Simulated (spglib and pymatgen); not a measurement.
# HoCuSn in P6₃mc

Space group P6₃mc (No. 186); a = b = 4.492 Å, c = 7.249 Å, α = β = 90.00°, γ = 120.00°

```json
[
 {"atom": "Ho", "site": "2a", "symmetry": "3m.", "x": "0.0000", "y": "0.0000", "z": "0.4925"},
 {"atom": "Cu", "site": "2b", "symmetry": "3m.", "x": "0.6667", "y": "0.3333", "z": "0.3185"},
 {"atom": "Sn", "site": "2b", "symmetry": "3m.", "x": "0.3333", "y": "0.6667", "z": "0.2230"}
]
```

Question: List all atoms of the conventional cell.

Answer: 6 atoms, in fractional coordinates:

```json
[
 {"atom": "Ho", "x": "0.0000", "y": "0.0000", "z": "0.4925"},
 {"atom": "Ho", "x": "0.0000", "y": "0.0000", "z": "0.9925"},
 {"atom": "Cu", "x": "0.3333", "y": "0.6667", "z": "0.8185"},
 {"atom": "Cu", "x": "0.6667", "y": "0.3333", "z": "0.3185"},
 {"atom": "Sn", "x": "0.3333", "y": "0.6667", "z": "0.2230"},
 {"atom": "Sn", "x": "0.6667", "y": "0.3333", "z": "0.7230"}
]
```

Coordinates from mp-1024954 of the Materials Project (computed, not measured). (spglib and pymatgen; tolerance 0.01 Å.)
